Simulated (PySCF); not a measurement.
Gas-phase reaction: 3 BCl2NH2 + NH3 ⇌ 2 BCl3.NH3 + BH3 + N2

Method: PySCF energies plus ideal-gas RRHO corrections (1 bar). † marks an energy on the PBE0/def2-TZVP geometry and frequencies; other levels use their own. MP2 freezes the core. 6-31G* has spherical d functions here. All species are closed-shell singlets. B3LYP is the form with VWN-RPA correlation. Adducts (BCl3.NH3) have no counterpoise correction, and HF, PBE, BLYP, B3LYP and PBE0 lack dispersion. BCl2NH2, BCl3.NH3: computed as isolated molecules; such fragments, hydroxides, amides, oligomers or adducts are transient or little studied in the gas. MP2 isn't extrapolated to the basis-set limit; its ΔH°(298 K) is 245.3 kJ in def2-SVP and 266.3 kJ in def2-TZVPP. The harmonic model lacks anharmonicity and excited electronic states, which grow with temperature; levels with a mode under 35 cm⁻¹ are left out. Internal rotation in BCl2NH2, BCl3.NH3 is treated as a harmonic vibration of one conformer, which makes the entropy rough.

```
level               ΔE electronic, kJ  ΔH°(298 K), kJ  ΔS°(298 K), J/K  ΔG°(1600 K), kJ
------------------  -----------------  --------------  ---------------  ---------------
B3LYP/6-31G*                      285             271              -34              318
HF/6-31G*                         248             233              -36              282
MP2/def2-SVP†                     262             245              -33              290
MP2/def2-TZVPP†                   283             266              -33              311
PBE/def2-SVP                      330             313              -27              347
PBE0/def2-QZVP†                   348             332              -33              377
PBE0/def2-TZVP                    337             321              -33              366
r2SCAN/def2-TZVP†                 335             319              -33              364
ωB97M-V/def2-TZVP†                303             287              -33              332
```
ΔH° is lowest at HF/6-31G* and highest at PBE0/def2-QZVP†. No reference value is set beside these.
